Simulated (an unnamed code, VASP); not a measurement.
## Cross-check of In8P8CF4 between VASP and the unnamed code

Wanted: the spread between two codes on one cell, functional and k mesh.

Main program and level: unnamed code; plane waves, with VASP 6.6.1 beside it; single point at PBE with D3(BJ) and single point at r2SCAN with rVV10.

The database entry behind the starting cell differs from later determinations by our own check (0.1 to 0.3 % short, probably kX units), so it need not match the best structure at ambient conditions.

**1. Set-up**

The cell holds 21 atoms: 8 P, 8 In, 4 F and 1 C. Cell: a = 8.289 Å, b = 8.289 Å, c = 24.293 Å, α = 90.0°, β = 90.0°, γ = 120.0°. It derives from InP. CF4 (tilted) over a top site of the (1 1 1) slab of InP, cut from the database cell (so at first; earlier steps may have moved the atoms). Vacuum lies along c.

**2. The unnamed code: single point, PBE with D3(BJ)**

The unnamed code runs on its default PAW (the set named soft_2) files.

A single point gives forces, pressure and levels at one fixed geometry, so differences don't come from the geometry; what else differs is listed under the comparison.

Input file input.yaml:

```yaml
crystal:
  lattice:
    - [8.2887056891, 0.0, 0.0]
    - [-4.1443528445, 7.1782296912, 0.0]
    - [0.0, 0.0, 24.2930124097]
  atoms:
    - { symbol: P, position: [0.5, 0.0, 0.32231491] }
    - { symbol: P, position: [0.5, 0.5, 0.32231491] }
    - { symbol: P, position: [0.0, 0.0, 0.32231491] }
    - { symbol: P, position: [0.0, 0.5, 0.32231491] }
    - { symbol: P, position: [0.660751917, 0.8357771163, 0.4712530377] }
    - { symbol: P, position: [0.6626755366, 0.327710732, 0.4719035571] }
    - { symbol: P, position: [0.1709142693, 0.8375937173, 0.4713300415] }
    - { symbol: P, position: [0.1637270772, 0.3302636319, 0.4720820051] }
    - { symbol: In, position: [0.16666667, 0.83333333, 0.35713819] }
    - { symbol: In, position: [0.16666667, 0.33333333, 0.35713819] }
    - { symbol: In, position: [0.66666667, 0.83333333, 0.35713819] }
    - { symbol: In, position: [0.66666667, 0.33333333, 0.35713819] }
    - { symbol: In, position: [0.328056318, 0.6627317427, 0.4998192584] }
    - { symbol: In, position: [0.3322301049, 0.1677846758, 0.5029291859] }
    - { symbol: In, position: [0.8317114807, 0.6671787402, 0.4870310177] }
    - { symbol: In, position: [0.8326305496, 0.1664937195, 0.5023625657] }
    - { symbol: F, position: [0.881806286, 0.6827054545, 0.6232390663] }
    - { symbol: F, position: [0.6568173232, 0.4663562246, 0.673136946] }
    - { symbol: F, position: [0.7842881077, 0.7604300431, 0.6971574444] }
    - { symbol: F, position: [0.6050577747, 0.6580695551, 0.6241309278] }
    - { symbol: C, position: [0.7317316623, 0.6417973332, 0.6544734406] }
hamiltonian:
  xc: pbe
  pseudopotentials: { kind: paw }
  dispersion: d3bj
kpoints:
  mp_grid: { grid: [2, 2, 1] }
scf:
  occupations: { method: gaussian, width: 0.05 }
  n_extra_bands: 9
efield:
  axis: 3
  dipole_correction: true
  ramp_width: 0.04
output:
  forces: true
  eigenvalues: true
```

Run with:

```console
$ dft run input.yaml --threads 8 --pin off --max-ram 18432MiB --backend cpu --events-out ev --progress --plain --runs-dir out
```

Numbers of over 12 decimals in the logs are rounded to 6 here.

The program printed:

```text
scf.n_extra_bands = 9 over 88 filled bands (N_el = 176.0): the run solves 97 bands
Engine: dft, aarch64-unknown-linux-gnu
Pseudopotentials: kind: paw
Pseudopotential: P, paw, valence charge 5, recommended cutoff 420 eV (normal), P.paw
Pseudopotential: In, paw, valence charge 13, recommended cutoff 420 eV (normal), In.paw
Pseudopotential: F, paw, valence charge 7, recommended cutoff 420 eV (normal), F.paw
Pseudopotential: C, paw, valence charge 4, recommended cutoff 420 eV (normal), C.paw
Functional definition: PBE
  parameter kappa = 0.804
  parameter beta = 0.066725
  exchange = pbe_x(kappa = kappa, mu = beta*pi^2/3)
  correlation = pbe_c(beta = beta)
Crystal: 21 atoms, lattice volume = 1445.391 Å³
Basis set: ecut = 420 eV, 28179 PW (Γ), exchange–correlation on 120×120×360 points (8 copies of the dense FFT grid, shifted against one another)
Bands: 97, of which v1, the nominal top of the filled ones, is band 88 counted from 1 (87 counted from 0)
Symmetry: 1 space group operations
Space group: P1 (ITA 1), of the structure as read, at distance tolerance 1.1e-4 Å
k-points: 4
Non-local potential: P, projectors of the file, l = 0: 2, l = 1: 2, l = 2: 2
Non-local potential: In, projectors of the file, l = 0: 2, l = 1: 2, l = 2: 2, l = 3: 2
Non-local potential: F, projectors of the file, l = 0: 2, l = 1: 2, l = 2: 1
Non-local potential: C, projectors of the file, l = 0: 2, l = 1: 2, l = 2: 1
PAW form: soft (Blöchl's): semilocal exchange-correlation on the pseudo side does not see the compensation charge
PAW one-centre angular grid: P, 110 points (default); XC on 64 Gauss nodes
PAW one-centre angular grid: In, 590 points (default); XC on 64 Gauss nodes
PAW one-centre angular grid: F, 110 points (default); XC on 64 Gauss nodes
PAW one-centre angular grid: C, 110 points (default); XC on 64 Gauss nodes
Initial density: superposition of atomic densities (neutral atoms: chi_scale 0, normalization atom), corrected by the library's trained network
Initial wavefunctions: pseudopotential atomic-orbital guess
Functional: x = pbe(κ = 0.804, μ = 0.219515), c = pbe(β = 0.066725)
SCF iter   1: F=—  HF=-54311.520573 eV  |F-HF|=—  |Δ(HF+E_count)|=         —  Δρ=2.85e-3  dr2=1.58e0  ethr=1.77e-3  p=0.418 e·Å  D=5.24e-2 V/Å  ΔV_dip=-1.27 eV  dr2_dipole=6.46e-1  V_vac-E_F(+/−)=4.25/5.53 eV  ⟨swp⟩=8.8  Hψ=1934  notcnv=0
efield: sawtooth ramp at fractional position 0.9897 (placed from the atoms, in the widest stretch of the axis that holds none; the zero of the levels goes with the place), width 0.0400; the density the first Hamiltonian is built on has a dipole p = 0.418 e·Å; the dipole correction subtracts the counter field D = 5.24e-2 V/Å, which shifts the + side's vacuum level by -1.27 eV against the − side's; the planar-averaged density in the ramp window peaks in size at 3.4e-5 e/Å³
preconditioner: auto → Resta (q_TF=auto, 1.921 Å⁻¹)  ε∞=2.2  [insulator: Δε(μ)=0.278 eV  Ē_g=11.600 eV  σ=0.050 eV  W_gap=1.00  n_scr=188 (ndim 8)  ℏωp=12.7 eV  f_vac=0.621  D(μ)=0.01/eV (n_scr^D=0)  ε∞_Penn≈2.2  vacuum switching on, ρ_ref=9.8e-3 e/Å³]
SCF iter   2: F=—  HF=-54313.673673 eV  |F-HF|=—  |Δ(HF+E_count)|=    2.15e0  Δρ=1.64e-2  dr2=6.59e1  ethr=8.98e-4  p=1.263 e·Å  D=1.58e-1 V/Å  ΔV_dip=-3.84 eV  dr2_dipole=2.11e1  V_vac-E_F(+/−)=2.60/6.44 eV  ⟨swp⟩=5.0  Hψ=946  notcnv=0  defer=10  recentre
preconditioner: auto → LDOS  [metal: Δε(μ)=0.006 eV  Ē_g=11.500 eV  σ=0.050 eV  W_gap=0.06  n_scr=188 (ndim 8)  ℏωp=12.7 eV  f_vac=0.621  D(μ)=32.36/eV (n_scr^D=212)  β→1.0]
SCF iter   3: F=—  HF=-54311.447770 eV  |F-HF|=—  |Δ(HF+E_count)|=    2.23e0  Δρ=2.24e-3  dr2=1.04e0  ethr=8.98e-4  p=0.501 e·Å  D=6.27e-2 V/Å  ΔV_dip=-1.52 eV  dr2_dipole=4.23e-1  V_vac-E_F(+/−)=4.03/5.55 eV  ⟨swp⟩=4.0  Hψ=588  notcnv=0  defer=1
SCF iter   4: F=—  HF=-54311.358945 eV  |F-HF|=—  |Δ(HF+E_count)|=   8.88e-2  Δρ=1.72e-3  dr2=3.18e-1  ethr=5.93e-4  p=0.615 e·Å  D=7.69e-2 V/Å  ΔV_dip=-1.87 eV  dr2_dipole=1.29e-1  V_vac-E_F(+/−)=3.72/5.59 eV  ⟨swp⟩=2.0  Hψ=486  notcnv=0  defer=10
SCF iter   5: F=—  HF=-54311.375802 eV  |F-HF|=—  |Δ(HF+E_count)|=   1.69e-2  Δρ=3.48e-3  dr2=2.67e0  ethr=1.81e-4  p=0.851 e·Å  D=1.06e-1 V/Å  ΔV_dip=-2.59 eV  dr2_dipole=6.66e-1  V_vac-E_F(+/−)=3.07/5.66 eV  ⟨swp⟩=3.2  Hψ=497  notcnv=0  defer=10  recentre
SCF iter   6: F=—  HF=-54311.343763 eV  |F-HF|=—  |Δ(HF+E_count)|=   3.20e-2  Δρ=1.79e-3  dr2=4.77e-1  ethr=1.81e-4  p=0.768 e·Å  D=9.61e-2 V/Å  ΔV_dip=-2.34 eV  dr2_dipole=1.51e-1  V_vac-E_F(+/−)=3.28/5.62 eV  ⟨swp⟩=3.0  Hψ=549  notcnv=0  defer=10
SCF iter   7: F=—  HF=-54311.313568 eV  |F-HF|=—  |Δ(HF+E_count)|=   3.02e-2  Δρ=1.54e-3  dr2=5.10e-1  ethr=1.81e-4  p=0.948 e·Å  D=1.19e-1 V/Å  ΔV_dip=-2.88 eV  dr2_dipole=1.44e-1  V_vac-E_F(+/−)=2.76/5.64 eV  ⟨swp⟩=3.2  Hψ=494  notcnv=0  defer=10
SCF iter   8: F=—  HF=-54311.302287 eV  |F-HF|=—  |Δ(HF+E_count)|=   1.13e-2  Δρ=7.78e-4  dr2=5.73e-2  ethr=1.81e-4  p=0.926 e·Å  D=1.16e-1 V/Å  ΔV_dip=-2.82 eV  dr2_dipole=1.42e-2  V_vac-E_F(+/−)=2.81/5.63 eV  ⟨swp⟩=2.0  Hψ=476  notcnv=0  defer=10
SCF iter   9: F=—  HF=-54311.299286 eV  |F-HF|=—  |Δ(HF+E_count)|=   3.00e-3  Δρ=2.37e-4  dr2=1.13e-3  ethr=3.25e-5  p=0.915 e·Å  D=1.15e-1 V/Å  ΔV_dip=-2.78 eV  dr2_dipole=2.54e-5  V_vac-E_F(+/−)=2.83/5.62 eV  ⟨swp⟩=2.0  Hψ=687  notcnv=0  defer=10
SCF iter  10: F=—  HF=-54311.299248 eV  |F-HF|=—  |Δ(HF+E_count)|=   3.76e-5  Δρ=1.70e-4  dr2=4.60e-3  ethr=6.42e-7  p=0.920 e·Å  D=1.15e-1 V/Å  ΔV_dip=-2.80 eV  dr2_dipole=1.12e-3  V_vac-E_F(+/−)=2.82/5.61 eV  ⟨swp⟩=2.0  Hψ=697  notcnv=0  defer=10
SCF iter  11: F=—  HF=-54311.299121 eV  |F-HF|=—  |Δ(HF+E_count)|=   1.28e-4  Δρ=7.92e-5  dr2=8.38e-4  ethr=6.42e-7  p=0.919 e·Å  D=1.15e-1 V/Å  ΔV_dip=-2.79 eV  dr2_dipole=1.92e-4  V_vac-E_F(+/−)=2.82/5.61 eV  ⟨swp⟩=1.0  Hψ=378  notcnv=0  defer=10
SCF iter  12: F=—  HF=-54311.299097 eV  |F-HF|=—  |Δ(HF+E_count)|=   2.40e-5  Δρ=4.41e-5  dr2=1.50e-4  ethr=4.76e-7  p=0.917 e·Å  D=1.15e-1 V/Å  ΔV_dip=-2.79 eV  dr2_dipole=3.23e-5  V_vac-E_F(+/−)=2.82/5.61 eV  ⟨swp⟩=1.0  Hψ=378  notcnv=0  defer=10
SCF iter  13: F=—  HF=-54311.299092 eV  |F-HF|=—  |Δ(HF+E_count)|=   4.71e-6  Δρ=2.04e-5  dr2=1.62e-5  ethr=8.53e-8  p=0.918 e·Å  D=1.15e-1 V/Å  ΔV_dip=-2.79 eV  dr2_dipole=3.22e-8  V_vac-E_F(+/−)=2.82/5.61 eV  ⟨swp⟩=2.0  Hψ=648  notcnv=0  defer=10
SCF iter  14: F=—  HF=-54311.299343 eV  |F-HF|=—  |Δ(HF+E_count)|=   2.51e-4  Δρ=1.24e-5  dr2=7.10e-6  ethr=9.19e-9  p=0.918 e·Å  D=1.15e-1 V/Å  ΔV_dip=-2.79 eV  dr2_dipole=3.00e-9  V_vac-E_F(+/−)=2.82/5.61 eV  ⟨swp⟩=2.0  Hψ=687  notcnv=0  defer=10
SCF iter  15: F=—  HF=-54311.299343 eV  |F-HF|=—  |Δ(HF+E_count)|=   5.02e-7  Δρ=6.64e-6  dr2=2.26e-6  ethr=4.04e-9  p=0.918 e·Å  D=1.15e-1 V/Å  ΔV_dip=-2.79 eV  dr2_dipole=2.90e-8  V_vac-E_F(+/−)=2.82/5.61 eV  ⟨swp⟩=2.0  Hψ=548  notcnv=0  defer=10
SCF iter  16: F=—  HF=-54311.299343 eV  |F-HF|=—  |Δ(HF+E_count)|=   1.20e-8  Δρ=4.96e-6  dr2=6.69e-7  ethr=1.29e-9  p=0.918 e·Å  D=1.15e-1 V/Å  ΔV_dip=-2.79 eV  dr2_dipole=4.97e-9  V_vac-E_F(+/−)=2.82/5.61 eV  ⟨swp⟩=2.0  Hψ=557  notcnv=0  defer=10
SCF iter  17: F=—  HF=-54311.299343 eV  |F-HF|=—  |Δ(HF+E_count)|=   3.07e-8  Δρ=2.50e-6  dr2=1.57e-7  ethr=3.80e-10  p=0.918 e·Å  D=1.15e-1 V/Å  ΔV_dip=-2.79 eV  dr2_dipole=4.06e-10  V_vac-E_F(+/−)=2.82/5.61 eV  ⟨swp⟩=2.0  Hψ=731  notcnv=0  defer=10
SCF iter  18: F=-54311.299343 eV  HF=-54311.299343 eV  |F-HF|=4.74e-8  |Δ(HF+E_count)|=   7.37e-9  Δρ=1.17e-6  dr2=3.79e-8  ethr=5.68e-11  p=0.918 e·Å  D=1.15e-1 V/Å  ΔV_dip=-2.79 eV  dr2_dipole=3.33e-10  V_vac-E_F(+/−)=2.82/5.61 eV  ⟨swp⟩=18.5  Hψ=2006  notcnv=0
SCF 1 converged in 18 iterations: F = -54311.299343 eV  dr2 = 3.79e-8
  greatest PAW one-centre occupation: 0.982 electrons in one spin orbital (limit 2), on the In atom at site 14 (counted from 0), in its partial waves of l = 2
SCF converged after 18 iterations
Free energy (F): -54311.299343 eV
Harris-Foulkes:  -54311.299343 eV  (|F-HF|=4.74e-8)
Internal energy: -54311.279170 eV  (E = F + TS)
E sigma→0 (E₀):  -54311.289256 eV
Entropy (-TS):   -0.020173 eV (-0.961 meV/atom)
Fermi energy:    -0.342165 eV
Dipole field:    D = 0.114920 V/Å  (p = 0.917948 e·Å, saw-weighted, corrected)
Work function:   Φ+ = 2.8217 eV   Φ− = 5.6134 eV
Levels:          The Fermi level and band energies are counted from a zero that moves with the ramp; work functions are not
--- Per-component energies (eV) ---
  E_band       = -2034.977685
  E_kinetic    = 3402.971204
  E_local      = -89458.383051  (includes V_loc(G=0)·N_el)
  E_nonlocal   = 3527.652936
  E_hartree    = 42478.526103
  E_xc         = -2568.783578
  E_vxc        = -1731.750851  (∫ρ·V_xc dr)
  E_paw        = -38694.074705  (= ΣΔE_a)
  E_vpaw       = -2756.150882  (= ΣTr[D̂ρ^β])
  E_aug_tail   = 0.008454  (compensation charges beyond the density's cutoff)
  E_efield     = 0.052745  (sawtooth field / dipole correction)
  E_vefield    = 23.622716  (∫n·V_field dr)
  E_ewald      = 27004.226969
  E_disp       = -3.476247  (pairwise vdW)
  E_smearing   = -0.020173  (= −TS)
  E_closure    = 0.000000  (closes the sum)
  Σ components = -54311.299343   (vs F -54311.299343, Δ=0.00e0)
--- Forces (eV/Å), atoms counted from 1 ---
  atom   1  P     -0.00547417     0.00117596     0.37017118
  atom   2  P      0.00488294     0.00887792     0.45572909
  atom   3  P     -0.00373132    -0.01618465     0.45372747
  atom   4  P     -0.01181804     0.00984856     0.45614481
  atom   5  P     -0.00123853     0.02696373     0.03155663
  atom   6  P      0.00701175    -0.03300420     0.01724759
  atom   7  P      0.01755456     0.01351188     0.02286582
  atom   8  P      0.01061783    -0.01137085     0.02922865
  atom   9  In     0.11390609     0.07776133    -0.43963906
  atom  10  In     0.00281626    -0.01423534    -0.39081066
  atom  11  In    -0.11092820     0.07671257    -0.43542966
  atom  12  In    -0.00031820    -0.14589123    -0.41295021
  atom  13  In     0.01684090    -0.00350497    -0.08203729
  atom  14  In    -0.02145965     0.02300269    -0.03349079
  atom  15  In    -0.01546261    -0.00049207    -0.03600889
  atom  16  In    -0.00394762     0.00245620    -0.05074373
  atom  17  F     -0.31674066    -0.07751244     0.21960803
  atom  18  F     -0.01717956     0.35644589    -0.11388346
  atom  19  F      0.01799260    -0.24804035    -0.28235226
  atom  20  F      0.33158568    -0.02497148     0.21009993
  atom  21  C     -0.01491439    -0.02154701     0.01100976
  max |Σ_I F_I| component: 4.29e-5 eV/Å
--- Band table (eV) ---
  k-point 0: bands = [... 84 lower, -1.4220, -1.2324, -0.3672, -0.3667, -0.3354, -0.1478, -0.0994, 0.2514, ... 5 higher]
  k-point 1: bands = [... 84 lower, -1.0841, -1.0454, -0.9269, -0.8591, -0.2858, -0.0626, 0.0456, 0.6457, ... 5 higher]
  k-point 2: bands = [... 84 lower, -1.0825, -1.0470, -0.9254, -0.8648, -0.2472, -0.1456, 0.1005, 0.6543, ... 5 higher]
  k-point 3: bands = [... 84 lower, -1.0825, -1.0472, -0.9217, -0.8606, -0.2289, -0.1622, 0.1025, 0.6566, ... 5 higher]
```

The job ended after 8.7 s (8 threads of Arm Neoverse V1, shared host; peak memory 3.4 GiB; 66 s of CPU time).

The column dr2 measures how far the density is from self-consistency, as an energy; F and HF (Harris–Foulkes) agree once it is small.

[end of part 1 of 3]

[Lines on the potential files, build, host, timing and source positions are cut from VASP's logs without a mark.]

[Logs are printed without paths, hosts, clocks, repeated set-up lines and the standing remarks that a program may print on its own settings, such as how far it seeks lower states.]

[Hosts, paths, dates, database ids (printed as entryN), source tags and the programs' standing remarks are cut or masked in the printed files.]
